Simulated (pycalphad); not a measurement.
## Effect of Sn content in Al-Sn-Zn

All values are pycalphad results on the COST 507 light-alloy database (1999) (1 atm), not direct measurements. These are 1990s assessments: newer ones move some temperatures and phases. Amounts are mole fractions of atoms.

```csv
alloy,liquidus (K),first solid,solidus (K),phases at 525 K
Al-0.95Sn-0.68Zn (at.%),925,fcc,498,"fcc 0.99, liquid 0.01"
Al-1.89Sn-0.68Zn (at.%),919,fcc,498,"fcc 0.98, liquid 0.02"
Al-3.78Sn-0.68Zn (at.%),910,fcc,497,"fcc 0.96, liquid 0.04"
Al-5.67Sn-0.68Zn (at.%),901,fcc,497,"fcc 0.94, liquid 0.06"
Al-11.34Sn-0.68Zn (at.%),883,fcc,497,"fcc 0.88, liquid 0.12"
Al-15.12Sn-0.68Zn (at.%),875,fcc,497,"fcc 0.84, liquid 0.16"
```
